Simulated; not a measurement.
Molecule: Be$_{3}$ (charge 0, singlet). 
Structure (B3LYP-D3(BJ)/def2-TZVP minimum search):
```
Be
Be 1 2.1879
Be 1 2.1879 2 60.00
```

Atomisation energy built up term by term with the program (kcal/mol; UHF references for open shells; valence terms freeze the core; atomic spin-orbit terms are left out; no core correlation term is included; no scalar relativity (X2C) term is included). CBS(X,Y): correlation extrapolated as X^-3; Hartree-Fock from the larger set.

The Hartree-Fock reference is unstable (checked in the largest basis), which strains HF and MP2. The T1 diagnostic of CCSD in the largest basis is 0.039, which is high, so the coupled-cluster rows are less sure than usual.

| term | basis | kcal/mol |
|---|---|---|
| Hartree-Fock | def2-QZVPPD | … |
| CCSD correlation | CBS(def2-TZVPPD,def2-QZVPPD) | 16.34 |
| (T) | CBS(def2-TZVPPD,def2-QZVPPD) | … |
| sum: De |  | … |

Some entries are withheld; supply them.


- Hartree-Fock, kcal/mol: -0.75
- (T), kcal/mol: 9.86
- sum: De, kcal/mol: 25.4
